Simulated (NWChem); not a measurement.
## Tetragonal strain in BeS (zincblende structure): splitting of valleys and valence bands

Everything below was run with NWChem. Level: LDA (Vosko), Troullier-Martins pseudopotentials (valence charges S 6, Be 2), cutoff 30 Ha, shifted 4×4×4 mesh, two-atom cell, no spin-orbit coupling. The cubic cell (a = 4.802 Å, near this level's equilibrium) is stretched by 1 + δ along x and y and by (1 + δ)^−2 along z, at constant volume; symmetry keeps the atoms on their sites. The table gives the lowest empty level on the line to X along z less that along x, and the single valence level at Γ less the pair from which it splits.

```tsv
δ	ε_zz − ε_xx	valley splitting (eV)	valence splitting (eV)
-0.020	0.0612	0.502	-0.377
-0.010	0.0303	0.246	-0.177
-0.005	0.0151	?	?
0.005	-0.0149	-0.120	0.080
0.010	-0.0297	-0.237	0.156
0.020	-0.0588	-0.464	0.293
```

Problem. The valley splitting goes as Ξᵤ(ε_zz − ε_xx) and, without spin-orbit coupling, the valence splitting as 3b(ε_zz − ε_xx). Fit both through zero and predict the withheld row.

Solution. Ξᵤ ≈ 8.0 eV and 3b ≈ -5.6 eV, so b ≈ -1.9 eV; the rows leave the lines by up to 0.035 eV. Predicted against computed: valley 0.121 against 0.122 eV, valence -0.084 against -0.085 eV.
